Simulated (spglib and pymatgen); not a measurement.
```cif
data_Au4Ba2Sb4
_chemical_formula_sum 'Ba2 Sb4 Au4'
_space_group_name_H-M_alt 'P21/m'
_space_group_IT_number 11
_space_group_name_Hall '-P 2yb'
_cell_length_a 5.00721
_cell_length_b 4.85123
_cell_length_c 11.05244
_cell_angle_alpha 90.000
_cell_angle_beta 91.033
_cell_angle_gamma 90.000
loop_
_atom_site_label
_atom_site_type_symbol
_atom_site_symmetry_multiplicity
_atom_site_Wyckoff_symbol
_atom_site_fract_x
_atom_site_fract_y
_atom_site_fract_z
_atom_site_occupancy
Ba1 Ba 2 e 0.74035 0.25000 0.24453 1
Sb1 Sb 2 e 0.24769 0.25000 0.50304 1
Sb2 Sb 2 e 0.20018 0.75000 0.12326 1
Au1 Au 2 e 0.30564 0.25000 0.00104 1
Au2 Au 2 e 0.25202 0.75000 0.36998 1
```

Problem. Do the factor-group analysis of the Γ-point phonons.

Solution. Point group 2/m, 10 atoms in the primitive cell, 30 modes. Γ = 10Ag + 5Bg + 5Au + 10Bu. Acoustic: Au + 2Bu. IR active: 4Au + 8Bu. Raman active: 10Ag + 5Bg. Silent: none. (Labels as in phonopy's character tables, standard setting.)

The structure is the DFT-relaxed one (GGA, GGA+U or r2SCAN) of Materials Project entry mp-570298. By spglib and pymatgen, symprec 0.01 Å.
